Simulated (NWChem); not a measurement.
```tsv
	SMILES	formula	geometry optimised at
A	C(C#N)B(F)N	C2H4BFN2	PBE-D3(BJ)/def2-SVP
B	[NH2][Ge]([F])([F])[F]	GeNH2F3	B3LYP/6-31G* (spherical d)
C	C[O][Ga]([OH])[F]	CH4FGaO2	PBE0/def2-SVP
D	CC1=CCO1	C4H6O	PBE0/def2-SVP
```

Rank by dipole moment, lowest first, as NWChem gives it at PBE0/STO-3G. Flexible species stand in one conformer each, which need not be the lowest.

D (0.59 D), C (1.07 D), B (1.75 D), A (2.71 D)
